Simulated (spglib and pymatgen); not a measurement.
```cif
data_Cu4Nd8Rb4S16
_chemical_formula_sum 'Rb4 Nd8 Cu4 S16'
_space_group_name_H-M_alt 'Cmcm'
_space_group_IT_number 63
_space_group_name_Hall '-C 2c 2'
_cell_length_a 4.08687
_cell_length_b 14.11576
_cell_length_c 14.03354
_cell_angle_alpha 90.000
_cell_angle_beta 90.000
_cell_angle_gamma 90.000
loop_
_atom_site_label
_atom_site_type_symbol
_atom_site_symmetry_multiplicity
_atom_site_Wyckoff_symbol
_atom_site_fract_x
_atom_site_fract_y
_atom_site_fract_z
_atom_site_occupancy
Rb1 Rb 4 c 0.00000 0.10563 0.25000 1
Nd1 Nd 8 f 0.00000 0.36538 0.06136 1
Cu1 Cu 4 c 0.00000 0.16487 0.75000 1
S1 S 4 a 0.00000 0.00000 0.00000 1
S2 S 4 c 0.00000 0.42393 0.25000 1
S3 S 8 f 0.00000 0.73965 0.11369 1
```

Q: List the strongest reflections for Cu Kα radiation (λ = 1.54184 Å).

A: Simulated powder pattern, Cu Kα, λ = 1.54184 Å (kinematic, ideal powder, no thermal factors, no anomalous dispersion; the 30 strongest lines at most, above 1 %, up to 2θ = 90°):

```
2θ (°)  d (Å)  I/Imax (%)    hkl
------  -----  ----------  -----
14.05   6.305          40  (021)
22.81   3.899          70  (023)
25.24   3.529          41  (040)
25.39   3.508          13  (004)
26.01   3.426          52  (112)
28.94   3.085          19  (130)
29.64   3.014          56  (131)
29.71   3.007          20  (113)
31.68   2.824         100  (132)
34.28   2.616         9.2  (114)
34.39   2.608          31  (025)
38.49   2.339          21  (006)
39.47   2.283          31  (115)
40.93   2.205          12  (152)
43.04   2.102          24  (063)
43.50   2.080          52  (153)
43.59   2.076          23  (135)
44.33   2.043          32  (200)
46.59   1.950          17  (046)
50.42   1.810          17  (223)
51.69   1.768          12  (240)
52.24   1.751          12  (172)
57.28   1.609          14  (225)
57.55   1.602          15  (118)
60.13   1.539          11  (206)
60.73   1.525          14  (138)
60.95   1.520          11  (175)
63.50   1.465          15  (263)
66.26   1.411          12  (246)
75.51   1.259          12  (178)
```

Coordinates from mp-10834 of the Materials Project (computed, not measured). Analysis: spglib and pymatgen, 0.01 Å.
